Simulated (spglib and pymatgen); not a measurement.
**Cs2V4O9: a form to analyse**

```cif
data_Cs4O18V8
_chemical_formula_sum 'Cs4 V8 O18'
_space_group_name_H-M_alt 'P42/m'
_space_group_IT_number 84
_space_group_name_Hall '-P 4c'
_cell_length_a 5.73156
_cell_length_b 5.73156
_cell_length_c 15.27215
_cell_angle_alpha 90.000
_cell_angle_beta 90.000
_cell_angle_gamma 90.000
loop_
_atom_site_label
_atom_site_type_symbol
_atom_site_symmetry_multiplicity
_atom_site_Wyckoff_symbol
_atom_site_fract_x
_atom_site_fract_y
_atom_site_fract_z
_atom_site_occupancy
Cs1 Cs 4 j 0.25239 0.73023 0.00000 1
V1 V 8 k 0.28757 0.14706 0.20208 1
O1 O 8 k 0.23331 0.22258 0.10021 1
O2 O 8 k 0.18118 0.37991 0.28415 1
O3 O 2 e 0.00000 0.00000 0.25000 1
```

Problem. Which lines does a powder of this crystal give with Cu Kα radiation (λ = 1.54184 Å)?

Solution. Simulated powder pattern, Cu Kα, λ = 1.54184 Å (kinematic, ideal powder, no thermal factors, no anomalous dispersion; the 30 strongest lines at most, above 1 %, up to 2θ = 90°):

```json
[
 {"2θ (°)": "19.36", "I/Imax (%)": "5.3", "hkl": "(102)"},
 {"2θ (°)": "22.70", "I/Imax (%)": "32", "hkl": "(111)"},
 {"2θ (°)": "23.30", "I/Imax (%)": "33", "hkl": "(004)"},
 {"2θ (°)": "23.37", "I/Imax (%)": "13", "hkl": "(103)"},
 {"2θ (°)": "28.14", "I/Imax (%)": "100", "hkl": "(113)"},
 {"2θ (°)": "31.21", "I/Imax (%)": "53", "hkl": "(200)"},
 {"2θ (°)": "33.24", "I/Imax (%)": "4.7", "hkl": "(105)"},
 {"2θ (°)": "33.40", "I/Imax (%)": "14", "hkl": "(202)"},
 {"2θ (°)": "35.01", "I/Imax (%)": "5.2", "hkl": "(120)+(210)"},
 {"2θ (°)": "35.26", "I/Imax (%)": "4.5", "hkl": "(006)"},
 {"2θ (°)": "36.85", "I/Imax (%)": "14", "hkl": "(115)"},
 {"2θ (°)": "39.31", "I/Imax (%)": "17", "hkl": "(204)"},
 {"2θ (°)": "44.72", "I/Imax (%)": "13", "hkl": "(220)"},
 {"2θ (°)": "46.36", "I/Imax (%)": "8.2", "hkl": "(222)"},
 {"2θ (°)": "47.32", "I/Imax (%)": "22", "hkl": "(117)"},
 {"2θ (°)": "47.79", "I/Imax (%)": "9.7", "hkl": "(206)"},
 {"2θ (°)": "50.72", "I/Imax (%)": "10", "hkl": "(131)+(311)"},
 {"2θ (°)": "51.02", "I/Imax (%)": "7.4", "hkl": "(224)"},
 {"2θ (°)": "51.06", "I/Imax (%)": "4.8", "hkl": "(303)"},
 {"2θ (°)": "51.85", "I/Imax (%)": "4.9", "hkl": "(312)+(132)"},
 {"2θ (°)": "53.68", "I/Imax (%)": "19", "hkl": "(313)+(133)"},
 {"2θ (°)": "59.29", "I/Imax (%)": "11", "hkl": "(135)+(315)"},
 {"2θ (°)": "60.63", "I/Imax (%)": "5.2", "hkl": "(0 0 10)"},
 {"2θ (°)": "66.38", "I/Imax (%)": "5.0", "hkl": "(402)"},
 {"2θ (°)": "67.14", "I/Imax (%)": "10", "hkl": "(317)+(137)"},
 {"2θ (°)": "69.78", "I/Imax (%)": "9.5", "hkl": "(2 0 10)"},
 {"2θ (°)": "75.17", "I/Imax (%)": "9.0", "hkl": "(242)+(422)"},
 {"2θ (°)": "77.21", "I/Imax (%)": "4.0", "hkl": "(335)"},
 {"2θ (°)": "78.41", "I/Imax (%)": "4.0", "hkl": "(2 2 10)"},
 {"2θ (°)": "86.19", "I/Imax (%)": "4.3", "hkl": "(1 1 13)"}
]
```

Structure: Materials Project mp-560444, relaxed with DFT. Worked out with spglib and pymatgen to 0.01 Å.
